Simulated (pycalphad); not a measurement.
Computed with pycalphad from the COST 507 light-alloy database (1999), at 1 atm. These are 1990s assessments: newer ones move some temperatures and phases. Phase fractions are per mole of atoms. Diffusion is slow at the low end, where real alloys seldom reach equilibrium.

### Question
Give the equilibrium state of Mg-3.583Al-7.17Cu (wt.%) at 825 K.

### Answer
hcp, fraction 0.644, with 1.4 Al, 0.05 Cu wt.%; liquid, fraction 0.356, with 7.1 Al, 18.5 Cu wt.%.

### Question
Give the equilibrium state of Mg-3.583Al-7.17Cu (wt.%) at 350 K.

### Answer
```
T = 350.00 K, P = 101325 Pa, N = 1 mol of atoms
G = -13121 J/mol, H = -272 J/mol, S = 36.71 J/(mol K)  (SER reference)
chemical potentials (J/mol): Mg -11544, Al -23198, Cu -52611
phase             fraction      x(Mg)      x(Al)      x(Cu)
HCP_A3              0.9065     0.9995   0.000517   3.93e-10
LAVES_C36           0.0914     0.3333     0.3559     0.3108
QPHASE              0.0020     0.3750     0.4375     0.1875
```

Database names, with the compositions (at.%) that they take in these runs: LAVES_C36: Al 32-36 Cu 31-34 Mg 33; QPHASE: Al 44 Mg 38 Cu 19. HCP_A3 is hcp.
